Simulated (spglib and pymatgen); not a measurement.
Simulated powder pattern, Cu Kα, λ = 1.54184 Å (kinematic, ideal powder, no thermal factors, no anomalous dispersion; the 14 strongest lines at most, above 1 %, up to 2θ = 90°):

| 2θ (°) | I/Imax (%) |
|---|---|
| 23.75 | 34 |
| 35.67 | 36 |
| 36.40 | 100 |
| 37.43 | 17 |
| 44.54 | 38 |
| 51.09 | 10.0 |
| 52.66 | 11 |
| 58.32 | 18 |
| 59.55 | 17 |
| 64.82 | 12 |
| 66.85 | 18 |
| 71.38 | 8.7 |
| 76.68 | 22 |
| 77.31 | 8.0 |

Task: Pick the candidate that matches the pattern.
A. Yb(SiRu)2, I4/mmm (No. 139), a = b = 4.2223 Å, c = 9.4318 Å, α = β = γ = 90.00°
B. Yb(ZnP)2, P-3m1 (No. 164), a = b = 4.0336 Å, c = 6.7638 Å, α = β = 90.00°, γ = 120.00°
C. Yb(PRu)2, I4/mmm (No. 139), a = b = 4.0684 Å, c = 9.6108 Å, α = β = γ = 90.00°
D. YbPO4, I4₁/amd, origin choice 1 (No. 141), a = b = 7.0060 Å, c = 6.1459 Å, α = β = γ = 90.00°

Result: C, Yb(PRu)2, I4/mmm (No. 139), a = b = 4.0684 Å, c = 9.6108 Å, α = β = γ = 90.00°

Other candidates: Yb(ZnP)2, DFT-relaxed, Materials Project mp-9582; Yb(SiRu)2, DFT-relaxed, Materials Project mp-3415; YbPO4, DFT-relaxed, Materials Project mp-4179.

The structure is the DFT-relaxed one (GGA, GGA+U or r2SCAN) of Materials Project entry mp-568095. By spglib and pymatgen, symprec 0.01 Å.
